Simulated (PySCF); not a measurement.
Gas-phase reaction: 2 InCl + F2 → 2 InF + Cl2

Energies from PySCF (xtb for GFN2), thermal terms from the rigid-rotor harmonic-oscillator model, ideal gas at 1 bar. † marks an energy on the PBE0/def2-TZVP geometry and frequencies; other levels use their own. MP2 and CCSD(T) freeze the core. All species are closed-shell singlets. B3LYP is the form with VWN-RPA correlation. In: scalar-relativistic def2 core potential, no spin-orbit coupling. MP2 isn't extrapolated to the basis-set limit. CCSD(T) isn't extrapolated to the basis-set limit.

```json
[
 {"level": "B3LYP/def2-TZVP†", "ΔH°(298 K), kJ": "…"},
 {"level": "BLYP/def2-TZVP†", "ΔH°(298 K), kJ": "-273"},
 {"level": "CCSD(T)/def2-SVP†", "ΔH°(298 K), kJ": "-230"},
 {"level": "CCSD(T)/def2-TZVPP†", "ΔH°(298 K), kJ": "…"},
 {"level": "GFN2-xTB", "ΔH°(298 K), kJ": "-371"},
 {"level": "HF/def2-TZVP†", "ΔH°(298 K), kJ": "…"},
 {"level": "MP2/def2-TZVPP†", "ΔH°(298 K), kJ": "-280"},
 {"level": "PBE0/def2-SVP†", "ΔH°(298 K), kJ": "-215"},
 {"level": "PBE0/def2-TZVP", "ΔH°(298 K), kJ": "-263"},
 {"level": "r2SCAN/def2-TZVP†", "ΔH°(298 K), kJ": "-263"},
 {"level": "LDA/def2-TZVP†", "ΔH°(298 K), kJ": "…"}
]
```

### Question
Complete the blanks.

### Answer

- B3LYP/def2-TZVP†, ΔH°(298 K), kJ: -274
- CCSD(T)/def2-TZVPP†, ΔH°(298 K), kJ: -261
- HF/def2-TZVP†, ΔH°(298 K), kJ: -271
- LDA/def2-TZVP†, ΔH°(298 K), kJ: -277
